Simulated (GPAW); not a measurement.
Input and output of a self-consistent single point for CdS (P1, 2 atoms in the cell) (GPAW).

Level of theory: LDA (Perdew-Wang 92), GPAW PAW datasets LDA (gpaw-data 1.0.1) (plane waves; GPAW).

```yaml
crystal:
  lattice:
    - [0.00000, 2.94295, 2.94295]
    - [2.94295, 0.00000, 2.94295]
    - [2.94295, 2.94295, 0.00000]
  atoms:
    - { symbol: Cd, position: [0.99446, 0.00244, 0.99792] }
    - { symbol: S, position: [0.25554, 0.24756, 0.25208] }
```

Reference input (self-consistent single point, DFT PBE, plane waves, GPAW PAW datasets PBE (gpaw-data 1.0.1)): mode = pw; ecut = 550 eV; xc = PBE; kpts = 7 7 7; mesh shift (steps) = 0 0 0; occupations.name = fermi-dirac; occupations.width = 0.05 eV; nbands = -6; convergence.forces = 0.001 eV/Å; convergence.bands = -4; symmetry.symmorphic = false; symmetry.tolerance = 0.0005. This run's input differs from it in these lines:

```diff
@@ -13,3 +13,3 @@
 calc = GPAW(mode={'name': 'pw', 'ecut': 550},
-            xc='PBE',
+            xc='LDA',
             kpts=(7, 7, 7),
```

Its files differ too (potentials: GPAW PAW datasets LDA (gpaw-data 1.0.1)).

Log, with long lists cut:

```
     iter     time        total  log10-change:
                         energy   eigst   dens  force
iter:   1 --:--:--    -8.053640   +0.55
iter:   2 --:--:--    -7.954576   -0.70  -1.15
iter:   3 --:--:--    -7.595472   -1.26  -1.19
iter:   4 --:--:--    -7.591446   -3.12  -1.56
iter:   5 --:--:--    -7.589830c  -2.70  -1.58
iter:   6 --:--:--    -7.575976   -3.19  -2.12
iter:   7 --:--:--    -7.575976   -4.74  -2.82
iter:   8 --:--:--    -7.575210c  -3.64  -2.85
iter:   9 --:--:--    -7.575133c  -5.68  -3.28
iter:  10 --:--:--    -7.575050c  -4.67  -3.37
iter:  11 --:--:--    -7.575037c  -5.72  -3.66
iter:  12 --:--:--    -7.575034c  -6.67  -4.12c
iter:  13 --:--:--    -7.575034c  -8.21c -4.36c
iter:  14 --:--:--    -7.575034c  -8.54c -4.38c -2.75
iter:  15 --:--:--    -7.575035c  -7.25  -4.54c
iter:  16 --:--:--    -7.575034c  -8.05c -4.50c -3.72c
Converged after 16 iterations.

Dipole moment: (-2.676614, -2.056951, -2.409613) |e|*Ang

Energy contributions relative to reference atoms: (reference = -162860.550595)

Kinetic:        +12.594866
Potential:      -11.677203
External:        +0.000000
XC:              -8.600748
Entropy (-ST):   -0.000004
Local:           +0.108052
SIC:             +0.000000
--------------------------
Free energy:     -7.575036
Extrapolated:    -7.575034

Showing only first 2 kpts
 Kpt  Band  Eigenvalues  Occupancy
  0     7      3.03859    1.99962
  0     8      3.05160    1.99950
  0     9      3.82839    0.00144
  0    10      9.33059    0.00000

  1     7      2.85781    1.99999
  1     8      2.90556    1.99997
  1     9      4.87184    0.00000
  1    10      9.02544    0.00000

Fermi level: 3.46667

Gap: 0.777 eV
Transition (v -> c):
  (s=0, k=0, n=8, [0.00, 0.00, 0.00]) -> (s=0, k=0, n=9, [0.00, 0.00, 0.00])
No difference between direct/indirect transitions
Energy (eV): -7.575034

Forces in eV/Ang:
  0 Cd   -0.02265    0.18966    0.07906
  1 S     0.02263   -0.18965   -0.07904

Stress tensor:
     0.025446     0.001695     0.004080
     0.001695     0.025736    -0.000479
     0.004080    -0.000479     0.025494
Stress (GPa, Voigt): [ 4.0769  4.1234  4.0845 -0.0768  0.6537  0.2716]
```

The run converged in 16 iterations. GPAW prints stress with tension positive. Against the reference run the pressure goes from 0.91 to -4.09 GPa, the largest force goes from 0.227 to 0.207 eV/Å and the gap on the mesh goes from 1.058 to 0.777 eV.

The starting cell comes from a database of computed structures (which also holds hypothetical and non-ambient phases and stackings), without a prior relaxation at this level. Its atoms were displaced at random from the sites of space group no. 216. With a pressure of about -4 GPa the cell is away from its equilibrium volume at this level.

Cost on one core of a shared machine: roughly 2 min.
